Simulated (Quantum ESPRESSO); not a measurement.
**Ce3InC: parallel and opposed starts**

Aim: find out which collinear order of Ce3InC costs least.

Method: PBE with U = 4.8 eV on Ce f (atomic projectors); plane waves with SSSP 1.3 efficiency PBE potentials, no spin-orbit coupling, in Quantum ESPRESSO 7.5.

## (1) Starting point

The structure is cubic, space group Pm-3m (No. 221). The conventional cell has a = 5.122 Å, b = 5.122 Å, c = 5.122 Å, α = 90.00°, β = 90.00°, γ = 90.00°. Nearest to Ce lie 2 C at 2.56 Å and 8 Ce at 3.62 Å and 4 In at 3.62 Å. Nearest to In lie 12 Ce at 3.62 Å. C has 6 Ce at 2.56 Å nearest. Farther neighbours are not listed.

The cell comes from the Crystallography Open Database.

## (2) Run 1, typed as ferro +++

The signs are those of the starting moments on the seeded atoms, the atoms that are given a moment.

Input file pw.in:

```
&CONTROL
  calculation = 'scf'
  prefix = 'pwscf'
  outdir = './tmp'
  pseudo_dir = './pseudo'
  disk_io = 'nowf'
  tprnfor = .true.
  tstress = .true.
/
&SYSTEM
  ibrav = 0
  celldm(1) = 8
  nat = 5
  ntyp = 3
  ecutwfc = 50
  ecutrho = 400
  nbnd = 38
  occupations = 'smearing'
  smearing = 'fd'
  degauss = 0.00734986
  nspin = 2
  starting_magnetization(1) = 0.0833
  starting_magnetization(2) = 0
  starting_magnetization(3) = 0
/
&ELECTRONS
  conv_thr = 1d-08
  electron_maxstep = 150
  mixing_beta = 0.3
/
ATOMIC_SPECIES
Ce    140.1160 Ce.paw.z_12.atompaw.wentzcovitch.v1.2.upf
In    114.8180 In.pbe-dn-rrkjus_psl.0.2.2.UPF
C      12.0110 C.pbe-n-kjpaw_psl.1.0.0.UPF
CELL_PARAMETERS alat
   1.2098735297151    0.0000000000000    0.0000000000000
   0.0000000000000    1.2098735297151    0.0000000000000
   0.0000000000000    0.0000000000000    1.2098735297151
ATOMIC_POSITIONS crystal
Ce      0.5000000000    0.5000000000    0.0000000000
Ce      0.0000000000    0.5000000000    0.5000000000
Ce      0.5000000000    0.0000000000    0.5000000000
In      0.0000000000    0.0000000000    0.0000000000
C       0.5000000000    0.5000000000    0.5000000000
K_POINTS automatic
6 6 6 0 0 0
HUBBARD {atomic}
U Ce-4f 4.8000
```

On the command line:

```bash
OMP_NUM_THREADS=1 mpirun -n 4 pw.x -nk 4 -in pw.in > pw.out
```

What it wrote:

```text
Program PWSCF v.7.5 starts

     file Ce.paw.z_12.atompaw.wentzcovitch.v1.2.upf: wavefunction(s)  6S 0P 5D 0D 4F 0F renormalized
     file In.pbe-dn-rrkjus_psl.0.2.2.UPF: wavefunction(s)  5S renormalized
     file C.pbe-n-kjpaw_psl.1.0.0.UPF: wavefunction(s)  2S 2P renormalized
     Message from routine setup:
     using ibrav=0 with symmetry is DISCOURAGED, use correct ibrav instead

     K-points division:     npool     =       4
     Subspace diagonalization in iterative solution of the eigenvalue problem:

     G-vector sticks info
     --------------------
     sticks:   dense  smooth     PW     G-vecs:    dense   smooth      PW
     Sum        2981    1481    437               122465    43387    6859

     Using Slab Decomposition

     bravais-lattice index     =            0
     lattice parameter (alat)  =       8.0000  a.u.
     unit-cell volume          =     906.7548 (a.u.)^3
     number of atoms/cell      =            5
     number of atomic types    =            3
     number of electrons       =        53.00
     number of Kohn-Sham states=           38
     kinetic-energy cutoff     =      50.0000  Ry
     charge density cutoff     =     400.0000  Ry
     scf convergence threshold =      1.0E-08
     mixing beta               =       0.3000
     number of iterations used =            8  plain     mixing
     Exchange-correlation= SLA  PW   PBX  PBC
                           (   1   4   3   4   0   0   0)
     Hubbard projectors: atomic
     Hubbard parameters of DFT+U (Dudarev formulation) in eV:
     U(Ce-4f) =  4.8000

     Internal variables: lda_plus_u =T, lda_plus_u_kind = 0

     Internal variables: orbital_resolved =F, hub_pot_fix =F, apply_U = F

     celldm(1)=   8.000000  celldm(2)=   0.000000  celldm(3)=   0.000000
     celldm(4)=   0.000000  celldm(5)=   0.000000  celldm(6)=   0.000000

     crystal axes: (cart. coord. in units of alat)
               a(1) = (   1.209874   0.000000   0.000000 )
               a(2) = (   0.000000   1.209874   0.000000 )
               a(3) = (   0.000000   0.000000   1.209874 )

     reciprocal axes: (cart. coord. in units 2 pi/alat)
               b(1) = (  0.826533  0.000000  0.000000 )
               b(2) = (  0.000000  0.826533  0.000000 )
               b(3) = (  0.000000  0.000000  0.826533 )

     PseudoPot. # 1 for Ce read from file:
     Ce.paw.z_12.atompaw.wentzcovitch.v1.2.upf
     Pseudo is Projector augmented-wave + core cor, Zval = 12.0
     Generated using ATOMPAW code
     Shape of augmentation charge: BESSEL
     Using radial grid of 1102 points,  8 beta functions with:
                l(1) =   0
                l(2) =   0
                l(3) =   1
                l(4) =   1
                l(5) =   2
                l(6) =   2
                l(7) =   3
                l(8) =   3
     Q(r) pseudized with 0 coefficients

     PseudoPot. # 2 for In read from file:
     In.pbe-dn-rrkjus_psl.0.2.2.UPF
     Pseudo is Ultrasoft + core correction, Zval = 13.0
     Generated using "atomic" code by A. Dal Corso  v.5.0.99 svn rev. 10869
     Using radial grid of 1241 points,  6 beta functions with:
                l(1) =   0
                l(2) =   0
                l(3) =   1
                l(4) =   1
                l(5) =   2
                l(6) =   2
     Q(r) pseudized with 0 coefficients

     PseudoPot. # 3 for C  read from file:
     C.pbe-n-kjpaw_psl.1.0.0.UPF
     Pseudo is Projector augmented-wave + core cor, Zval =  4.0
     Generated using "atomic" code by A. Dal Corso  v.5.1
     Shape of augmentation charge: PSQ
     Using radial grid of 1073 points,  4 beta functions with:
                l(1) =   0
                l(2) =   0
                l(3) =   1
                l(4) =   1
     Q(r) pseudized with 0 coefficients

     atomic species   valence    mass     pseudopotential
     Ce               12.00   140.11600     Ce( 1.00)
     In               13.00   114.81800     In( 1.00)
     C                 4.00    12.01100     C ( 1.00)

     Starting magnetic structure
     atomic species   magnetization
     Ce              0.083
     In              0.000
     C               0.000

     48 Sym. Ops., with inversion, found

   Cartesian axes

     site n.     atom                  positions (alat units)
         1        Ce     tau(   1) = (   0.6049368   0.6049368   0.0000000  )
         2        Ce     tau(   2) = (   0.0000000   0.6049368   0.6049368  )
         3        Ce     tau(   3) = (   0.6049368   0.0000000   0.6049368  )
         4        In     tau(   4) = (   0.0000000   0.0000000   0.0000000  )
         5        C      tau(   5) = (   0.6049368   0.6049368   0.6049368  )

     number of k points=    20  Fermi-Dirac smearing, width (Ry)=  0.0073
                       cart. coord. in units 2pi/alat
        k(    1) = (   0.0000000   0.0000000   0.0000000), wk =   0.0046296
        k(    2) = (   0.0000000   0.0000000   0.1377554), wk =   0.0277778
        k(    3) = (   0.0000000   0.0000000   0.2755109), wk =   0.0277778
        k(    4) = (   0.0000000   0.0000000  -0.4132663), wk =   0.0138889
        k(    5) = (   0.0000000   0.1377554   0.1377554), wk =   0.0555556
        [... 15 further k-points ...]

     Dense  grid:   122465 G-vectors     FFT dimensions: (  64,  64,  64)

     Smooth grid:    43387 G-vectors     FFT dimensions: (  45,  45,  45)

     Check: negative core charge=   -0.000001
     Generating pointlists ...
     new r_m :   0.2495 (alat units)  1.9963 (a.u.) for type    1
     new r_m :   0.3529 (alat units)  2.8232 (a.u.) for type    2
     new r_m :   0.2495 (alat units)  1.9963 (a.u.) for type    3

     Initial potential from superposition of free atoms

     starting charge      52.9753, renormalised to      53.0000

     STARTING HUBBARD OCCUPATIONS:

     =================== HUBBARD OCCUPATIONS ===================
     ------------------------ ATOM    1 ------------------------
     Tr[ns(  1)] (up, down, total) =   1.00000  0.00000  1.00000
     Atomic magnetic moment for atom   1 =   1.00000
     [... lines left out ...]
     ------------------------ ATOM    2 ------------------------
     Tr[ns(  2)] (up, down, total) =   1.00000  0.00000  1.00000
     Atomic magnetic moment for atom   2 =   1.00000
     [... lines left out ...]
     ------------------------ ATOM    3 ------------------------
     Tr[ns(  3)] (up, down, total) =   1.00000  0.00000  1.00000
     Atomic magnetic moment for atom   3 =   1.00000
     [... lines left out ...]
     Number of occupied Hubbard levels =    3.0000

     Atomic wfc used for Hubbard projectors are NOT orthogonalized

     Starting wfcs are  109 randomized atomic wfcs
     Checking if some PAW data can be deallocated...

     Self-consistent Calculation

     iteration #  1     ecut=    50.00 Ry     beta= 0.30
     Davidson diagonalization with overlap
     ethr =  1.00E-02,  avg # of iterations =  1.4

     =================== HUBBARD OCCUPATIONS ===================
     ------------------------ ATOM    1 ------------------------
     Tr[ns(  1)] (up, down, total) =   1.89298  0.05104  1.94402
     Atomic magnetic moment for atom   1 =   1.84194
     [... lines left out ...]
     ------------------------ ATOM    2 ------------------------
     Tr[ns(  2)] (up, down, total) =   1.89298  0.05104  1.94402
     Atomic magnetic moment for atom   2 =   1.84194
     [... lines left out ...]
     ------------------------ ATOM    3 ------------------------
     Tr[ns(  3)] (up, down, total) =   1.89298  0.05104  1.94402
     Atomic magnetic moment for atom   3 =   1.84194
     [... lines left out ...]
     Number of occupied Hubbard levels =    5.8321

     total energy              =   -1605.33794972 Ry
     estimated scf accuracy    <       3.21668353 Ry

     total magnetization       =     6.37 Bohr mag/cell
     absolute magnetization    =     6.63 Bohr mag/cell

     iteration #  2     ecut=    50.00 Ry     beta= 0.30
     Davidson diagonalization with overlap
     ethr =  6.07E-03,  avg # of iterations =  3.2

     total energy              =   -1608.18709471 Ry
     estimated scf accuracy    <       0.52830076 Ry

     total magnetization       =     4.31 Bohr mag/cell
     absolute magnetization    =     4.48 Bohr mag/cell

     iteration #  3     ecut=    50.00 Ry     beta= 0.30
     Davidson diagonalization with overlap
     c_bands:  1 eigenvalues not converged
     ethr =  9.97E-04,  avg # of iterations =  8.3

     total energy              =   -1608.57239080 Ry
     estimated scf accuracy    <       0.78229429 Ry

     total magnetization       =     2.65 Bohr mag/cell
     absolute magnetization    =     3.03 Bohr mag/cell

     [... further iterations left out ...]

     iteration # 29     ecut=    50.00 Ry     beta= 0.30
     Davidson diagonalization with overlap
     ethr =  2.28E-10,  avg # of iterations =  2.0

     negative rho (up, down):  0.000E+00 9.858E-03

     total energy              =   -1609.10730518 Ry
     estimated scf accuracy    <       0.00000016 Ry

     total magnetization       =     2.87 Bohr mag/cell
     absolute magnetization    =     3.24 Bohr mag/cell

     iteration # 30     ecut=    50.00 Ry     beta= 0.30
     Davidson diagonalization with overlap
     ethr =  2.28E-10,  avg # of iterations =  3.1

     negative rho (up, down):  0.000E+00 9.855E-03

     total energy              =   -1609.10730502 Ry
     estimated scf accuracy    <       0.00000024 Ry

     total magnetization       =     2.87 Bohr mag/cell
     absolute magnetization    =     3.24 Bohr mag/cell

     iteration # 31     ecut=    50.00 Ry     beta= 0.30
     Davidson diagonalization with overlap
     ethr =  2.28E-10,  avg # of iterations =  5.7

     negative rho (up, down):  0.000E+00 9.848E-03

     total energy              =   -1609.10730530 Ry
     estimated scf accuracy    <       0.00000002 Ry

     total magnetization       =     2.87 Bohr mag/cell
     absolute magnetization    =     3.24 Bohr mag/cell

     iteration # 32     ecut=    50.00 Ry     beta= 0.30
     Davidson diagonalization with overlap
     ethr =  3.85E-11,  avg # of iterations =  5.7

     negative rho (up, down):  0.000E+00 9.840E-03

     Magnetic moment per site  (integrated on atomic sphere of radius R)
     atom   1 (R=0.250)  charge=  7.9658  magn=  0.8747
     atom   2 (R=0.250)  charge=  7.9658  magn=  0.8747
     atom   3 (R=0.250)  charge=  7.9658  magn=  0.8747
     atom   4 (R=0.353)  charge= 12.4581  magn= -0.0212
     atom   5 (R=0.250)  charge=  4.1776  magn= -0.1410

     End of self-consistent calculation

     =================== HUBBARD OCCUPATIONS ===================
     ------------------------ ATOM    1 ------------------------
     Tr[ns(  1)] (up, down, total) =   0.99935  0.06893  1.06828
     Atomic magnetic moment for atom   1 =   0.93042
     [... lines left out ...]
     ------------------------ ATOM    2 ------------------------
     Tr[ns(  2)] (up, down, total) =   0.99935  0.06893  1.06828
     Atomic magnetic moment for atom   2 =   0.93042
     [... lines left out ...]
     ------------------------ ATOM    3 ------------------------
     Tr[ns(  3)] (up, down, total) =   0.99935  0.06893  1.06828
     Atomic magnetic moment for atom   3 =   0.93042
     [... lines left out ...]
     Number of occupied Hubbard levels =    3.2049

     [... lines left out ...]
     the Fermi energy is    11.4576 ev

!    total energy              =   -1609.10730530 Ry
     estimated scf accuracy    <          7.9E-09 Ry
     smearing contrib. (-TS)   =      -0.02630712 Ry
     internal energy E=F+TS    =   -1609.08099817 Ry

     The total energy is F=E-TS. E is the sum of the following terms:
     one-electron contribution =     -64.21873078 Ry
     hartree contribution      =      69.61132542 Ry
     xc contribution           =     -93.42912846 Ry
     ewald contribution        =    -300.66997447 Ry
     Hubbard energy            =       0.32516636 Ry
     one-center paw contrib.   =   -1220.69965624 Ry

     total magnetization       =     2.87 Bohr mag/cell
     absolute magnetization    =     3.24 Bohr mag/cell

     convergence has been achieved in  32 iterations

     negative rho (up, down):  0.000E+00 9.840E-03

     Forces acting on atoms (cartesian axes, Ry/au):

     atom    1 type  1   force =     0.00000000    0.00000000    0.00000000
     atom    2 type  1   force =     0.00000000    0.00000000    0.00000000
     atom    3 type  1   force =     0.00000000    0.00000000    0.00000000
     atom    4 type  2   force =     0.00000000    0.00000000    0.00000000
     atom    5 type  3   force =     0.00000000    0.00000000    0.00000000

     Total force =     0.000000     Total SCF correction =     0.000000

     Computing stress (Cartesian axis) and pressure

     negative rho (up, down):  0.000E+00 9.840E-03
          total   stress  (Ry/bohr**3)                   (kbar)     P=       14.58
   0.00009909   0.00000000   0.00000000           14.58        0.00        0.00
   0.00000000   0.00009909   0.00000000            0.00       14.58        0.00
   0.00000000   0.00000000   0.00009909            0.00        0.00       14.58

=------------------------------------------------------------------------------=
   JOB DONE.
=------------------------------------------------------------------------------=
```

The job ended after 5.1 min (4 MPI ranks of Arm Neoverse V1, shared host; peak memory 1.9 GiB; 21 min of CPU time).

Spin moment in the atom's sphere by atom:

```
atom  spin moment in the atom's sphere (μB)
 Ce1                                  0.875
 Ce2                                  0.875
 Ce3                                  0.875
 In4                                 -0.021
  C5                                 -0.141
```

This step gave:

```yaml
smearing_term_ts: 0.3579 eV
pressure: 1.458 GPa
magnetization: 2.87 μB
absolute_magnetization: 3.239 μB
final_state: ferromagnetic
```

[end of part 1 of 2]

[Logs and program files are shortened in this print: banners, set-up blocks, solver, clock and traceback lines can be left out without a mark of their own.]

[Logs are printed without paths, hosts, clocks, repeated set-up lines and the standing remarks that a program may print on its own settings, such as how far it seeks lower states.]

[Hosts, paths, dates, database ids (printed as entryN), source tags and the programs' standing remarks are cut or masked in the printed files.]

[Where a cell is said to come from a database of computed structures, the database is the Materials Project.]
